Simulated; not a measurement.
Cost against accuracy: kpoints.mp_grid.grid for CaSnF4 (P1, 6 atoms in the cell)

```
CaSnF4
1.0
    4.00455     0.00000     0.00000
    0.00000     4.00455     0.00000
    0.00000     0.00000     5.78047
Ca Sn F
1 1 4
Cartesian
  0.00757   0.01641   2.87659
  1.98520   2.04878   0.02070
  1.99330  -0.00585   1.52215
  2.01820  -0.01334   4.25398
  0.02296   1.97610   1.52884
 -0.02040   1.98474   4.24892
```

Computed with HSE06, default PAW files made with PBE (plane waves).

Base settings: basis.ecutwfc = 420 eV; kpoints.mp_grid.grid = 4 4 2; hamiltonian.xc = hse06; hamiltonian.pseudopotentials = {kind: paw} (the program's default PAW files); scf.occupations.method = fixed.

Misses are taken against the tightest run, 4 4 3, which need not be fully converged itself. The energy is the free energy per atom.

Core times come from one kind of shared machine and are given to one figure; runs under 30 s give none.

The starting cell comes from a database of computed structures (which also holds hypothetical and non-ambient phases and stackings), without a prior relaxation at this level. Its atoms were displaced at random from the sites of space group no. 123.

```
kpoints.mp_grid.grid  energy less reference (meV/atom)  core time / reference (rough)
--------------------  --------------------------------  -----------------------------
2 2 2                                             5.55                            0.3
3 3 2                                             0.51                            0.5
4 4 2                                             0.51                            0.8
4 4 3                                             0.00                              1
```

Coarsest setting among those run that, with all tighter ones, holds the energy within 5 meV/atom of the reference: 3 3 2, off by 0.51 meV/atom; its saving against the reference is no more than about a factor of 2 in time.

The step from 2 2 2 to 4 4 2: it takes the miss in the energy from 5.6 to 0.51 meV/atom, for roughly 3 times the time.

Keys are those of the program.
